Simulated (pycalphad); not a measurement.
Phase fractions of Al-1.879Li-3.65Cu (wt.%)

CALPHAD calculation (pycalphad, COST 507 light-alloy database (1999)), 1 atm. These are 1990s assessments: newer ones move some temperatures and phases. Amounts are mole fractions of atoms. Kinetics are ignored, which matters at the lower temperatures.

```json
[
 {"T (K)": "940", "liquid": "1.000", "fcc": "-", "ALCULI_T1": "-", "ALCULI_T2": "-", "ALLI": "-"},
 {"T (K)": "900", "liquid": "0.319", "fcc": "0.681", "ALCULI_T1": "-", "ALCULI_T2": "-", "ALLI": "-"},
 {"T (K)": "860", "liquid": "0.107", "fcc": "0.893", "ALCULI_T1": "-", "ALCULI_T2": "-", "ALLI": "-"},
 {"T (K)": "820", "liquid": "0.024", "fcc": "0.976", "ALCULI_T1": "-", "ALCULI_T2": "-", "ALLI": "-"},
 {"T (K)": "780", "liquid": "-", "fcc": "0.974", "ALCULI_T1": "0.026", "ALCULI_T2": "-", "ALLI": "-"},
 {"T (K)": "740", "liquid": "-", "fcc": "0.956", "ALCULI_T1": "0.037", "ALCULI_T2": "0.007", "ALLI": "-"},
 {"T (K)": "700", "liquid": "-", "fcc": "0.921", "ALCULI_T1": "0.022", "ALCULI_T2": "0.056", "ALLI": "-"},
 {"T (K)": "660", "liquid": "-", "fcc": "0.892", "ALCULI_T1": "0.008", "ALCULI_T2": "0.099", "ALLI": "-"},
 {"T (K)": "620", "liquid": "-", "fcc": "0.873", "ALCULI_T1": "-", "ALCULI_T2": "0.127", "ALLI": "-"},
 {"T (K)": "580", "liquid": "-", "fcc": "0.866", "ALCULI_T1": "-", "ALCULI_T2": "0.134", "ALLI": "-"},
 {"T (K)": "540", "liquid": "-", "fcc": "0.864", "ALCULI_T1": "-", "ALCULI_T2": "0.136", "ALLI": "-"},
 {"T (K)": "500", "liquid": "-", "fcc": "0.857", "ALCULI_T1": "-", "ALCULI_T2": "0.136", "ALLI": "0.007"},
 {"T (K)": "460", "liquid": "-", "fcc": "0.842", "ALCULI_T1": "-", "ALCULI_T2": "0.136", "ALLI": "0.022"},
 {"T (K)": "420", "liquid": "-", "fcc": "0.829", "ALCULI_T1": "-", "ALCULI_T2": "0.136", "ALLI": "0.034"}
]
```

Database names, with the compositions (at.%) that they take in these runs: ALCULI_T1: Al 50 Li 25 Cu 25; ALCULI_T2: Al 57 Li 32 Cu 11; ALLI: Al 53 Li 47.
